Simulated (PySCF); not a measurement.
Gas-phase reaction: 5 GeH4 + C3H4 (allene) + C2H6 → 5 CH3GeH3

Energies from PySCF, thermal terms from the rigid-rotor harmonic-oscillator model, ideal gas at 1 bar. † marks an energy on the PBE0/def2-TZVP geometry and frequencies; other levels use their own. CCSD(T) freezes the core. 6-31G* has spherical d functions here. All species are closed-shell singlets. B3LYP is the form with VWN-RPA correlation. Ge: all electrons, no relativistic terms. CCSD(T) isn't extrapolated to the basis-set limit; its ΔH°(298 K) is -285.5 kJ in def2-SVP and -340.9 kJ in def2-TZVPP. The harmonic model lacks anharmonicity and excited electronic states, which grow with temperature; levels with a mode under 35 cm⁻¹ are left out. Internal rotation in C2H6, CH3GeH3 is treated as a harmonic vibration of one conformer, which makes the entropy rough.

| level | ΔE electronic, kJ | ΔH°(298 K), kJ | ΔS°(298 K), J/K | ΔG°(1800 K), kJ |
|---|---|---|---|---|
| B3LYP/6-31G* | -331 | -285 | -208 | 57 |
| B3LYP/def2-TZVP† | -324 | -281 | -210 | 62 |
| CCSD(T)/def2-SVP† | -329 | -286 | -210 | 57 |
| HF/def2-TZVP† | -320 | -277 | -210 | 66 |
| M06-2X/def2-TZVP† | -397 | -354 | -210 | -11 |
| PBE/def2-SVP | -346 | -303 | -210 | 39 |
| PBE/def2-TZVP† | -353 | -310 | -210 | 33 |
| PBE0/def2-QZVP† | -379 | -336 | -210 | 7 |
| PBE0/def2-SVP† | -374 | -331 | -210 | 12 |
| PBE0/def2-TZVP | -380 | -337 | -210 | 6 |
ΔH° is lowest at M06-2X/def2-TZVP† and highest at HF/def2-TZVP†. No reference value is set beside these.
